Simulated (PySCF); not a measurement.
Gas-phase reaction: AlH + N + F + 2 HF → AlF3.NH3

Computed with PySCF and rigid-rotor harmonic-oscillator thermochemistry at 1 bar. † marks an energy on the PBE0/def2-TZVP geometry and frequencies; other levels use their own. MP2 and CCSD(T) freeze the core. 6-31G* has spherical d functions here. Open shells (unrestricted): N (multiplicity 4), F (multiplicity 2, electronic degeneracy 6); the rest are closed-shell singlets. Spin-orbit splitting is ignored; it lowers the true energy and changes the entropy of F. B3LYP is the form with VWN-RPA correlation. Adducts (AlF3.NH3) have no counterpoise correction, and HF, PBE, BLYP, B3LYP and PBE0 lack dispersion. AlF3.NH3: computed as isolated molecules; such fragments, hydroxides, amides, oligomers or adducts are transient or little studied in the gas. MP2 isn't extrapolated to the basis-set limit; its ΔH°(298 K) is -1659.7 kJ in def2-SVP and -1699.6 kJ in def2-TZVPP. CCSD(T) isn't extrapolated to the basis-set limit; its ΔH°(298 K) is -1577.0 kJ in def2-SVP and -1616.1 kJ in def2-TZVPP. The harmonic model lacks anharmonicity and excited electronic states, which grow with temperature; levels with a mode under 35 cm⁻¹ are left out. Soft modes under 120 cm⁻¹ make the harmonic entropy rough for AlF3.NH3.

ΔH° and ΔS° at 298 K: B3LYP/6-31G* -1695 kJ, -503 J/K; B3LYP/def2-TZVP† -1648 kJ, -498 J/K; CCSD(T)/def2-TZVPP† -1616 kJ, -498 J/K; HF/6-31G* -1289 kJ, -506 J/K; HF/def2-TZVP† -1271 kJ, -498 J/K; MP2/def2-TZVPP† -1700 kJ, -498 J/K.

**Question.** With the heat capacities included, give log10 K (1 bar) at 500, 800, 1800, 2000, 2500 K from B3LYP/6-31G*, B3LYP/def2-TZVP†, CCSD(T)/def2-TZVPP†, HF/6-31G*, HF/def2-TZVP†, MP2/def2-TZVPP†.

**Answer.** 
```csv
T (K),B3LYP/6-31G*,B3LYP/def2-TZVP†,CCSD(T)/def2-TZVPP†,HF/6-31G*,HF/def2-TZVP†,MP2/def2-TZVPP†
500,150.7,146.1,142.7,108.0,106.7,151.4
800,84.1,81.4,79.3,57.4,56.7,84.7
1800,22.7,21.7,20.7,10.6,10.7,23.1
2000,17.9,16.9,16.1,6.9,7.1,18.3
2500,9.1,8.5,7.8,0.3,0.6,9.5
```
